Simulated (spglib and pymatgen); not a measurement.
```
CELL_PARAMETERS angstrom
     -2.06798     2.06798     5.01596
      2.06798    -2.06798     5.01596
      2.06798     2.06798    -5.01596
ATOMIC_POSITIONS crystal
  Ce 0.00000 0.00000 0.00000
  P  0.38856 0.38856 0.00000
  P  0.61144 0.61144 0.00000
  Pd 0.75000 0.25000 0.50000
  Pd 0.25000 0.75000 0.50000
```

Q: Give the reciprocal lattice vectors (with 2π) and the volume of the Brillouin zone.

A: rows in 1/Å:
```
0.0000  1.5192  0.6263
1.5192  0.0000  0.6263
1.5192  1.5192  0.0000
```

Zone volume 2.891 Å⁻³.

Q: How many irreducible k-points remain of a Γ-centred 16×16×16 mesh, with time reversal?

A: 349 of 4096.

Coordinates from mp-1207218 of the Materials Project (computed, not measured). Worked out with spglib and pymatgen to 0.01 Å.
